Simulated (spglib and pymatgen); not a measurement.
**NaLa(WO4)2 structure problem**

Space group I-4 (No. 82); a = 5.363 Å, b = 5.363 Å, c = 11.536 Å, α = 90.00°, β = 90.00°, γ = 90.00°

```tsv
atom	site	symmetry	x	y	z
Na	2a	-4..	0.0000	0.0000	0.0000
La	2d	-4..	0.5000	0.0000	0.2500
W	2c	-4..	0.0000	0.5000	0.2500
W	2b	-4..	0.0000	0.0000	0.5000
O	8g	1	0.2381	0.3485	0.3341
O	8g	1	0.3533	0.2647	0.0873
```

Which reflections appear in the electron diffraction pattern down [100]?

one of each Friedel pair, out to 0.57 1/Å (kinematic intensities, thin crystal, no double diffraction; above 0.5 % of the strongest):

```json
[
 {"hkl": "002", "g (1/Å)": "0.173", "d (Å)": "5.768", "I (%)": "21"},
 {"hkl": "011", "g (1/Å)": "0.206", "d (Å)": "4.863", "I (%)": "15"},
 {"hkl": "0 1 -1", "g (1/Å)": "0.206", "d (Å)": "4.863", "I (%)": "15"},
 {"hkl": "013", "g (1/Å)": "0.320", "d (Å)": "3.125", "I (%)": "12"},
 {"hkl": "0 1 -3", "g (1/Å)": "0.320", "d (Å)": "3.125", "I (%)": "12"},
 {"hkl": "004", "g (1/Å)": "0.347", "d (Å)": "2.884", "I (%)": "72"},
 {"hkl": "020", "g (1/Å)": "0.373", "d (Å)": "2.682", "I (%)": "55"},
 {"hkl": "022", "g (1/Å)": "0.411", "d (Å)": "2.432", "I (%)": "8.1"},
 {"hkl": "0 2 -2", "g (1/Å)": "0.411", "d (Å)": "2.432", "I (%)": "8.1"},
 {"hkl": "015", "g (1/Å)": "0.472", "d (Å)": "2.119", "I (%)": "2.1"},
 {"hkl": "0 1 -5", "g (1/Å)": "0.472", "d (Å)": "2.119", "I (%)": "2.1"},
 {"hkl": "024", "g (1/Å)": "0.509", "d (Å)": "1.964", "I (%)": "100"},
 {"hkl": "0 2 -4", "g (1/Å)": "0.509", "d (Å)": "1.964", "I (%)": "100"},
 {"hkl": "006", "g (1/Å)": "0.520", "d (Å)": "1.923", "I (%)": "3.8"},
 {"hkl": "031", "g (1/Å)": "0.566", "d (Å)": "1.767", "I (%)": "1.8"},
 {"hkl": "0 3 -1", "g (1/Å)": "0.566", "d (Å)": "1.767", "I (%)": "1.8"}
]
```

The structure is the DFT-relaxed one (GGA, GGA+U or r2SCAN) of Materials Project entry mp-1220735. By spglib and pymatgen, symprec 0.01 Å.
